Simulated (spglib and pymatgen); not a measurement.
Lu5Ni2Sb: tetragonal, a = 7.3800 Å, b = 7.3800 Å, c = 13.1490 Å, α = 90.00°, β = 90.00°, γ = 90.00°.

Task: Give the spacings of the planes (1 -2 1) and (3 -2 2) and the angle between them.

Result: d(1 -2 1) = 3.201 Å, d(3 -2 2) = 1.954 Å, angle between normals 28.8°; both lie in the zone [-2 1 4].

Task: Compute d for (1 3 -1) and (3 -1 0) and their interplanar angle.

Result: d(1 3 -1) = 2.298 Å, d(3 -1 0) = 2.334 Å, angle between normals 90.0°; both lie in the zone [-1 -3 -10].

Task: Give the spacings of the planes (232) and (-1 3 -1) and the angle between them.

Result: d(232) = 1.954 Å, d(-1 3 -1) = 2.298 Å, angle between normals 58.3°; both lie in the zone [-1 0 1].

Structure: Materials Project mp-1210754, relaxed with DFT. (spglib and pymatgen; tolerance 0.01 Å.)
